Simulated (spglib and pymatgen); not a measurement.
# KRb2RhF6: one structure

```
KRb2RhF6
1.0
    0.00000     4.54272     4.54272
    4.54272     0.00000     4.54272
    4.54272     4.54272     0.00000
K Rb Rh F
1 2 1 6
Cartesian
  4.54272   4.54272   4.54272
  6.81408   6.81408   6.81408
  2.27136   2.27136   2.27136
  0.00000   0.00000   0.00000
  2.01533   4.54272   4.54272
  7.07011   4.54272   4.54272
  4.54272   2.01533   4.54272
  4.54272   7.07011   4.54272
  4.54272   4.54272   2.01533
  4.54272   4.54272   7.07011
```

Question: Give the reciprocal lattice vectors (with 2π) and the volume of the Brillouin zone.

Answer: rows in 1/Å:
```
-0.6916   0.6916   0.6916
 0.6916  -0.6916   0.6916
 0.6916   0.6916  -0.6916
```

Zone volume 1.323 Å⁻³.

Question: How many irreducible k-points remain of a Γ-centred 8×8×8 mesh, with time reversal?

Answer: 29 of 512.

Question: Which high-symmetry points and path would a band plot use?

Answer: Several could match; the one computed here: the path of Hinuma et al. (seekpath, lattice type cF2): Γ–X, X–U, K–Γ, Γ–L, L–W, W–X.

```tsv
point	k1	k2	k3
Γ	0.0000	0.0000	0.0000
X	0.5000	0.0000	0.5000
U	0.6250	0.2500	0.6250
K	0.3750	0.3750	0.7500
L	0.5000	0.5000	0.5000
W	0.5000	0.2500	0.7500
```

Coordinates from mp-14036 of the Materials Project (computed, not measured). Analysis: spglib and pymatgen, 0.01 Å.
